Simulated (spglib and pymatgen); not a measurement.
```cif
data_Bi14Cu8S24
_chemical_formula_sum 'Cu8 Bi14 S24'
_space_group_name_H-M_alt 'C2/m'
_space_group_IT_number 12
_space_group_name_Hall '-C 2y'
_cell_length_a 18.47082
_cell_length_b 3.94501
_cell_length_c 15.22347
_cell_angle_alpha 90.000
_cell_angle_beta 102.487
_cell_angle_gamma 90.000
loop_
_atom_site_label
_atom_site_type_symbol
_atom_site_symmetry_multiplicity
_atom_site_Wyckoff_symbol
_atom_site_fract_x
_atom_site_fract_y
_atom_site_fract_z
_atom_site_occupancy
Cu1 Cu 4 i 0.40840 0.00000 0.01020 1
Cu2 Cu 4 i 0.34680 0.00000 0.36130 1
Bi1 Bi 2 c 0.50000 0.50000 0.50000 1
Bi2 Bi 4 i 0.26210 0.50000 0.12910 1
Bi3 Bi 4 i 0.00840 0.00000 0.22010 1
Bi4 Bi 4 i 0.32880 0.00000 0.58880 1
S1 S 4 i 0.33860 0.50000 0.00210 1
S2 S 4 i 0.02550 0.50000 0.10740 1
S3 S 4 i 0.35080 0.00000 0.21560 1
S4 S 4 i 0.15740 0.00000 0.28310 1
S5 S 4 i 0.01740 0.50000 0.37560 1
S6 S 4 i 0.16040 0.00000 0.56080 1
```

Problem. Decompose the zone-centre vibrations into irreducible representations and say which are IR or Raman active.

Solution. Point group 2/m, 23 atoms in the primitive cell, 69 modes. Γ = 22Ag + 11Bg + 12Au + 24Bu. Acoustic: Au + 2Bu. IR active: 11Au + 22Bu. Raman active: 22Ag + 11Bg. Silent: none. (Labels as in phonopy's character tables, standard setting.)

Problem. Which tensor components does the point group allow?

Solution. 
* **Point group**: 2/m
* **Centre of inversion**: yes
* **Chiral (Sohncke) group**: no
* **Spontaneous polarisation**: forbidden
* **Dielectric tensor**: 4 independent; non-zero ε11, ε22, ε33, ε13
* **Piezoelectric tensor**: all zero
* **Elastic tensor**: 13 independent; non-zero C11, C12, C13, C15, C22, C23, C25, C33, C35, C44, C46, C55, C66

(Cartesian frame: b along y, a along x; Voigt indices.)

The structure is the DFT-relaxed one (GGA, GGA+U or r2SCAN) of Materials Project entry mp-541149. Analysis: spglib and pymatgen, 0.01 Å.
